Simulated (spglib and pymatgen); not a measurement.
Space group Pna2₁ (No. 33); a = 10.4935 Å, b = 6.6687 Å, c = 6.5738 Å, α = 90.00°, β = 90.00°, γ = 90.00°

```json
[
 {"atom": "Li", "site": "4a", "symmetry": "1", "x": "0.4222", "y": "0.0444", "z": "0.0559"},
 {"atom": "P", "site": "4a", "symmetry": "1", "x": "0.0849", "y": "0.0833", "z": "0.9259"},
 {"atom": "P", "site": "4a", "symmetry": "1", "x": "0.0927", "y": "0.0963", "z": "0.4094"},
 {"atom": "P", "site": "4a", "symmetry": "1", "x": "0.1917", "y": "0.9221", "z": "0.1672"},
 {"atom": "P", "site": "4a", "symmetry": "1", "x": "0.3089", "y": "0.4475", "z": "0.1672"},
 {"atom": "P", "site": "4a", "symmetry": "1", "x": "0.1307", "y": "0.6110", "z": "0.1834"}
]
```

Q: Decompose the zone-centre vibrations into irreducible representations and say which are IR or Raman active.

A: Point group mm2, 24 atoms in the primitive cell, 72 modes. Γ = 18A1 + 18A2 + 18B1 + 18B2. Acoustic: A1 + B1 + B2. IR active: 17A1 + 17B1 + 17B2. Raman active: 17A1 + 18A2 + 17B1 + 17B2. Silent: none. (Labels as in phonopy's character tables, standard setting.)

The structure is the DFT-relaxed one (GGA, GGA+U or r2SCAN) of Materials Project entry mp-2412. Worked out with spglib and pymatgen to 0.01 Å.
